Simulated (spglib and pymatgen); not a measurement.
## MgTa2N3 structure problem

```
CELL_PARAMETERS angstrom
      5.21321     0.00000     0.00000
     -2.60660     4.51477     0.00000
      0.00000     0.00000    10.45845
ATOMIC_POSITIONS crystal
  Mg 0.66667 0.33333 0.50000
  Mg 0.33333 0.66667 0.50000
  Mg 0.33333 0.66667 0.00000
  Mg 0.66667 0.33333 0.00000
  Ta 0.33606 0.33606 0.75000
  Ta 0.66394 0.66394 0.25000
  Ta 0.00000 0.33606 0.25000
  Ta 0.00000 0.66394 0.75000
  Ta 0.66394 0.00000 0.75000
  Ta 0.33606 0.00000 0.25000
  Ta 0.00000 0.00000 0.00000
  Ta 0.00000 0.00000 0.50000
  N  0.67102 0.00000 0.11958
  N  0.32898 0.00000 0.88042
  N  0.67102 0.67102 0.61958
  N  0.32898 0.32898 0.38042
  N  0.00000 0.67102 0.11958
  N  0.00000 0.32898 0.88042
  N  0.32898 0.00000 0.61958
  N  0.67102 0.00000 0.38042
  N  0.32898 0.32898 0.11958
  N  0.67102 0.67102 0.88042
  N  0.00000 0.32898 0.61958
  N  0.00000 0.67102 0.38042
```

Give the reciprocal lattice vectors (with 2π) and the volume of the Brillouin zone.

rows in 1/Å:
```
1.2052  0.6958  0.0000
0.0000  1.3917  0.0000
0.0000  0.0000  0.6008
```

Zone volume 1.008 Å⁻³.

Reduce the Γ-centred 12×12×6 Monkhorst–Pack mesh by symmetry and time reversal: how many points are left?

76 of 864.

Give a standard band path and its points in this reciprocal basis.

One answer among several that fit: the path of Hinuma et al. (seekpath, lattice type hP2): Γ–M, M–K, K–Γ, Γ–A, A–L, L–H, H–A, L–M, H–K.

```
point      k1      k2      k3
-----  ------  ------  ------
Γ      0.0000  0.0000  0.0000
M      0.5000  0.0000  0.0000
K      0.3333  0.3333  0.0000
A      0.0000  0.0000  0.5000
L      0.5000  0.0000  0.5000
H      0.3333  0.3333  0.5000
```

Coordinates from mp-39105 of the Materials Project (computed, not measured). Analysis: spglib and pymatgen, 0.01 Å.
